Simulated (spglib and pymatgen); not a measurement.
Space group Fm-3m (No. 225); a = 8.247 Å, b = 8.247 Å, c = 8.247 Å, α = 90.00°, β = 90.00°, γ = 90.00°

```tsv
atom	site	symmetry	x	y	z
Sr	8c	-43m	0.2500	0.2500	0.2500
Hf	4a	m-3m	0.0000	0.0000	0.0000
Sn	4b	m-3m	0.5000	0.5000	0.5000
O	24e	4m.m	0.0000	0.0000	0.2500
```

Decompose the zone-centre vibrations into irreducible representations and say which are IR or Raman active.

Point group m-3m, 10 atoms in the primitive cell, 30 modes. Γ = A1g + Eg + T1g + 2T2g + 5T1u + T2u. Acoustic: T1u. IR active: 4T1u. Raman active: A1g + Eg + 2T2g. Silent: T1g + T2u. (Labels as in phonopy's character tables, standard setting.)

The structure is the DFT-relaxed one (GGA, GGA+U or r2SCAN) of Materials Project entry mp-1520511. Analysis: spglib and pymatgen, 0.01 Å.
